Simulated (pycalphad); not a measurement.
Effect of Cu content in Al-Cu-Fe

Computed with pycalphad from the COST 507 light-alloy database (1999), at 1 atm. The data set is of 1999 and partly superseded. Not assessed as a whole: an extrapolation from subsystems, which can miss ternary compounds. Phase fractions are per mole of atoms.

Problem. One of these alloys has its liquidus at 1196 K, its solidus at 854 K, and holds FCC_A1 0.72, AL13FE4 0.24, ALCU_THETA 0.03 at 530 K. Which?
A. Al-32.36Cu-9.124Fe (wt.%)
B. Al-9.402Cu-10.6Fe (wt.%)
C. Al-2.45Cu-11.05Fe (wt.%)
D. Al-13.73Cu-10.33Fe (wt.%)
E. Al-7.148Cu-10.75Fe (wt.%)

Solution. C, Al-2.45Cu-11.05Fe (wt.%). The others: Al-7.148Cu-10.75Fe (wt.%), liquidus 1213, solidus 821; Al-9.402Cu-10.6Fe (wt.%), liquidus 1221, solidus 821; Al-13.73Cu-10.33Fe (wt.%), liquidus 1237, solidus 821; Al-32.36Cu-9.124Fe (wt.%), liquidus 1296, solidus 821

Database names, with the compositions (at.%) that they take in these runs: AL13FE4: Al 76 Fe 24; ALCU_THETA: Al 67 Cu 32. FCC_A1 is fcc.
